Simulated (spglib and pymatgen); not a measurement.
Fe3Co in P4/mmm

Space group P4/mmm (No. 123); a = b = 4.0236 Å, c = 2.8277 Å, α = β = γ = 90.00°

```json
[
 {"atom": "Fe", "site": "1c", "symmetry": "4/mmm", "x": "0.5000", "y": "0.5000", "z": "0.0000"},
 {"atom": "Fe", "site": "2e", "symmetry": "mmm.", "x": "0.0000", "y": "0.5000", "z": "0.5000"},
 {"atom": "Co", "site": "1a", "symmetry": "4/mmm", "x": "0.0000", "y": "0.0000", "z": "0.0000"}
]
```

List all atoms of the conventional cell.

4 atoms, in fractional coordinates:

| atom | x | y | z |
|---|---|---|---|
| Fe | 0.5000 | 0.5000 | 0.0000 |
| Fe | 0.0000 | 0.5000 | 0.5000 |
| Fe | 0.5000 | 0.0000 | 0.5000 |
| Co | 0.0000 | 0.0000 | 0.0000 |

The structure is the DFT-relaxed one (GGA, GGA+U or r2SCAN) of Materials Project entry mp-601820. (spglib and pymatgen; tolerance 0.01 Å.)
